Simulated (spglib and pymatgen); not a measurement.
Space group P-1 (No. 2); a = 7.0266 Å, b = 7.7182 Å, c = 9.8678 Å, α = 101.40°, β = 102.74°, γ = 115.30°

```tsv
atom	site	symmetry	x	y	z
Na	2i	1	0.3423	0.2440	0.0232
Na	2i	1	0.7415	0.2740	0.4194
Si	2i	1	0.2391	0.9387	0.1952
Si	2i	1	0.9162	0.2906	0.1412
Si	2i	1	0.3967	0.6407	0.2599
Si	2i	1	0.1863	0.3797	0.7496
Ni	2i	1	0.2555	0.3147	0.4228
O	2i	1	0.2056	0.8976	0.0174
O	2i	1	0.5887	0.1384	0.7312
O	2i	1	0.3458	0.1775	0.2704
O	2i	1	0.9483	0.2155	0.2788
O	2i	1	0.4350	0.6105	0.4190
O	2i	1	0.1172	0.3603	0.5802
O	2i	1	0.7539	0.3968	0.1403
O	2i	1	0.5800	0.6284	0.1837
O	2i	1	0.1565	0.4591	0.1351
O	2i	1	0.0077	0.2017	0.7957
```

Primitive lattice vectors (Å):
```
 7.0266   0.0000   0.0000
-3.2986   6.9778   0.0000
-2.1762  -3.1860   9.0822
```

Problem. Give the reciprocal lattice vectors (with 2π) and the volume of the Brillouin zone.

Solution. rows in 1/Å:
```
0.8942  0.4227  0.3625
0.0000  0.9005  0.3159
0.0000  0.0000  0.6918
```

Zone volume 0.5570 Å⁻³.

Problem. Reduce the Γ-centred 4×4×3 Monkhorst–Pack mesh by symmetry and time reversal: how many points are left?

Solution. 26 of 48.

Coordinates from mp-505307 of the Materials Project (computed, not measured). (spglib and pymatgen; tolerance 0.01 Å.)
